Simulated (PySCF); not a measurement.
Gas-phase reaction: C2H3Cl + 3 CH2F2 + Cl2 ⇌ 3 CH3Cl + C2F6

Computed with PySCF and rigid-rotor harmonic-oscillator thermochemistry at 1 bar. † marks an energy on the PBE0/def2-TZVP geometry and frequencies. MP2 freezes the core. All species are closed-shell singlets. MP2 isn't extrapolated to the basis-set limit.

```csv
level,"ΔH°(298 K), kJ"
BLYP/def2-TZVP†,-200
HF/def2-TZVP†,-261
MP2/def2-SVP†,?
PBE/def2-TZVP†,-249
PBE0/def2-QZVP†,?
```

### Question
What belongs in the gaps?

### Answer

- MP2/def2-SVP†, ΔH°(298 K), kJ: -318
- PBE0/def2-QZVP†, ΔH°(298 K), kJ: -268
